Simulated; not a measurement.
Worked example: self-consistent single point of a (001) slab of CdTe (cut from a parent of space group no. 216; 4 atoms in the cell).

Method of the run: LDA (PW92), PAW files made with PBE (plane waves).

```
CELL_PARAMETERS angstrom
      4.69221     0.00000     0.00000
     -4.69221     4.69221     0.00000
      0.00000     0.00000    14.92320
ATOMIC_POSITIONS crystal
  Cd 0.00000 0.00000 0.66495
  Cd 0.00000 0.50000 0.44502
  Te 0.50000 0.50000 0.55498
  Te 0.50000 0.00000 0.33505
```

Reference input (self-consistent single point, DFT, PBE, plane waves, PAW files): basis.ecutwfc = 30.9 Ry; kpoints.mp_grid.grid = 10 10 1; hamiltonian.xc = pbe; hamiltonian.pseudopotentials = {kind: paw} (the program's default PAW files); scf.occupations.method = fermi_dirac; scf.occupations.width = 0.0073 Ry; efield.axis = 3; efield.dipole_correction = true. This run's input differs from it in these lines:

Input for the program:
```diff
@@ -17,3 +17,3 @@
 hamiltonian:
-  xc: pbe
+  xc: lda
   pseudopotentials:
```

The program printed (abridged):

```
SCF iter   1: F=—  HF=-29890.399981 eV  |F-HF|=—  |Δ(HF+E_count)|=         —  Δρ=1.91e-2  dr2=9.21e0  ethr=3.10e-3  p=0.000 e·Å  D=9.79e-6 V/Å  ΔV_dip=-0.00 eV  dr2_dipole=5.47e0  V_vac-E_F(+/−)=5.26/5.26 eV  ⟨swp⟩=11.9  Hψ=7853  notcnv=0  defer=11
all-band conjugate gradients solve this SCF's bands
efield: sawtooth ramp at fractional position 0.9500 (placed from the atoms, in the widest stretch of the axis that holds none …
   [... lines left out ...]
WARN: efield: at this solve's end the planar-averaged density reaches 1.94e-4 e/Å³ inside the ramp window [0.8830, 0.1170] (bound 1e-5 e/Å³) …
SCF 1 converged in 13 iterations: F = -29888.893320 eV  dr2 = 3.74e-8
Free energy (F): -29888.893320 eV
Internal energy: -29888.771950 eV  (E = F + TS)
E sigma→0 (E₀):  -29888.832635 eV
Entropy (-TS):   -0.121370 eV (-30.342 meV/atom)
Fermi energy:    0.237945 eV
Dipole field:    D = 0.134459 V/Å  (p = 0.244144 e·Å, saw-weighted, corrected)
Work function:   Φ+ = withheld (plateau slope 1.6e-2 eV/Å)   Φ− = 5.9068 eV
Levels:          The Fermi level and band energies are counted from a zero that moves with the ramp; work functions are not
Vacuum region:   at the solve's end the planar-averaged density reaches 1.94e-4 e/Å³ inside the ramp window [0.8830, 0.1170] (bound 1e-5 e/Å³)
--- Forces (eV/Å), atoms counted from 1 ---
  atom   1  Cd     0.00000000     0.00000000    -0.74951049
  atom   2  Cd     0.00000000     0.00000000    -0.79654806
  atom   3  Te     0.00000000     0.00000000     0.61009070
  atom   4  Te     0.00000000     0.00000000     0.93555478
```

The run converged in 13 iterations. Against the reference run the largest force goes from 0.842 to 0.936 eV/Å.

The starting cell comes from a database of computed structures (which also holds hypothetical and non-ambient phases and stackings), without a prior relaxation at this level. The slab is cut from that crystal, and its faces are unrelaxed. Its lattice was rescaled in the plane by a random factor within 2.5 % of one. Spin polarisation is off, though cut faces can carry moments; the slab shows no gap.
